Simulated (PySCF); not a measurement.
Si(H)2(Cl)(OH) (ClH₃OSi), SMILES O[SiH2]Cl. Geometry: r2SCAN-D4/def2-TZVP. Other conformers were not sampled.

TDA-CAM-B3LYP/def2-SVPD run with PySCF 2.14.0 puts the lowest singlet excitations at 7.69, 8.03, 8.19, 8.56, 8.63, 8.71 eV.

### Question
What are the lowest excitation roots from ADC(2)/aug-cc-pVDZ (PySCF)? (Estimate from the structure and the level; the computed values follow.)

### Answer
7.58, 8.03, 8.23, 8.53, 8.60, 8.66 eV. S1 differs by -0.11 eV (second minus first; roots are paired by order, and the bases may differ).
